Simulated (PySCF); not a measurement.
Constitutional and geometric isomers with formula C2H5B. All species are isolated molecules in the gas phase. One relaxed conformer stands for each flexible species; it need not be the lowest. Strings in code marks are SMILES.

The LUMO from two functionals at the same geometries (PBE0-D4/def2-TZVP), both in PySCF: PBE-D3(BJ)/def2-TZVP and PBE0-D4/def2-TZVP. 

```
species        PBE-D3(BJ)/def2-TZVP (eV)  PBE0-D4/def2-TZVP (eV)
-------------  -------------------------  ----------------------
`C1BC1`                            -2.31                   -1.27
`B(/[H])=C\C`                      -2.35                   -1.34
`C(B)=C`                           -3.09                   -2.08
`C=BC`                             -1.68                   -0.66
```

Over these rows, drawn at random from the members with no instability flagged (it was tested for open shells, ions and some series alone), PBE minus PBE0-D4: mean -1.02 eV, from -1.04 eV to -1.01 eV.
